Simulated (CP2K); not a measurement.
The O K edge of methoxyacetylene was computed by TDDFT (CP2K XAS_TDP, aug-cc-pVDZ, TDA) at these levels: BHandHLYP, PBEh(45%) and PBEh(45%) + GW2X. The first three lines of O3 (bonded to 2 C) with a strength over 0.0015, energy in eV and strength:

| run | first | second | third |
| --- | --- | --- | --- |
| 1 | 532.02 (0.018) | 532.90 (0.012) | 533.67 (0.009) |
| 2 | 534.53 (0.020) | 535.46 (0.016) | 536.37 (0.011) |
| 3 | 536.97 (0.018) | 537.85 (0.012) | 538.62 (0.009) |

Q: Which run is which?

Run 1: PBEh(45%) (45 % exact exchange). Run 2: BHandHLYP (50 % exact exchange). Run 3: PBEh(45%) + GW2X (45 % exact exchange). Self-interaction lifts the core level, so the uncorrected lines rise with the share of exact exchange. The GW2X run keeps the spacings of its parent: 0.88 eV between the first two lines in run 3, 0.88 eV in run 1. Its shift is +4.95 eV, since the Kohn–Sham level at this share of exchange lies that far above the quasiparticle level.

Wall times in the study that this comes from, which may hold more runs than are used here (CP2K, core-level spectrum, C3H4O, 8 atoms, basis aug-cc-pVDZ), all on 2 threads of Arm Neoverse V1, shared host:

| level | runs | wall time |
| --- | --- | --- |
| PBEh(45%), all-electron | 2 | 13 to 14 s each |
| BHandHLYP, all-electron | 1 | 57 s |

[Hosts, paths, dates, database ids (printed as entryN), source tags and the programs' standing remarks are cut or masked in the printed files.]
